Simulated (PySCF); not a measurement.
Gas-phase reaction: BH2 + NH2 = H2BNH2

Energies from PySCF (xtb for GFN2), thermal terms from the rigid-rotor harmonic-oscillator model, ideal gas at 1 bar. S°(298 K) at PBE0/def2-TZVP differs from the NASA 1993 table for BH2 (+14 J/mol/K); whether the harmonic model or the table's entry is off was not settled. † marks an energy on the PBE0/def2-TZVP geometry and frequencies; other levels use their own. MP2 freezes the core. 6-31G* has spherical d functions here. Open shells (unrestricted): BH2 (multiplicity 2), NH2 (multiplicity 2); the rest are closed-shell singlets. GFN2 has no spin-polarisation term. H2BNH2: computed as isolated molecules; such fragments, hydroxides, amides, oligomers or adducts are transient or little studied in the gas. MP2 isn't extrapolated to the basis-set limit; its ΔH°(298 K) is -604.0 kJ in def2-SVP and -602.5 kJ in def2-TZVPP. The harmonic model lacks anharmonicity and excited electronic states, which grow with temperature; levels with a mode under 35 cm⁻¹ are left out.

ΔH° and ΔS° at 298 K: BLYP/def2-TZVP† -574 kJ, -161 J/K; GFN2-xTB -696 kJ, -159 J/K; HF/6-31G* -447 kJ, -161 J/K; MP2/def2-TZVPP† -602 kJ, -161 J/K; r2SCAN/def2-TZVP† -570 kJ, -161 J/K.

With the heat capacities included, give log10 K (1 bar) at 800, 1000, 1200, 1400, 1800 K from BLYP/def2-TZVP†, GFN2-xTB, HF/6-31G*, MP2/def2-TZVPP†, r2SCAN/def2-TZVP†.


```json
[
 {"T (K)": "800", "BLYP/def2-TZVP†": "28.9", "GFN2-xTB": "36.9", "HF/6-31G*": "20.6", "MP2/def2-TZVPP†": "30.7", "r2SCAN/def2-TZVP†": "28.6"},
 {"T (K)": "1000", "BLYP/def2-TZVP†": "21.3", "GFN2-xTB": "27.8", "HF/6-31G*": "14.7", "MP2/def2-TZVPP†": "22.8", "r2SCAN/def2-TZVP†": "21.2"},
 {"T (K)": "1200", "BLYP/def2-TZVP†": "16.3", "GFN2-xTB": "21.7", "HF/6-31G*": "10.8", "MP2/def2-TZVPP†": "17.6", "r2SCAN/def2-TZVP†": "16.2"},
 {"T (K)": "1400", "BLYP/def2-TZVP†": "12.8", "GFN2-xTB": "17.4", "HF/6-31G*": "8.0", "MP2/def2-TZVPP†": "13.9", "r2SCAN/def2-TZVP†": "12.6"},
 {"T (K)": "1800", "BLYP/def2-TZVP†": "8.1", "GFN2-xTB": "11.7", "HF/6-31G*": "4.3", "MP2/def2-TZVPP†": "8.9", "r2SCAN/def2-TZVP†": "8.0"}
]
```
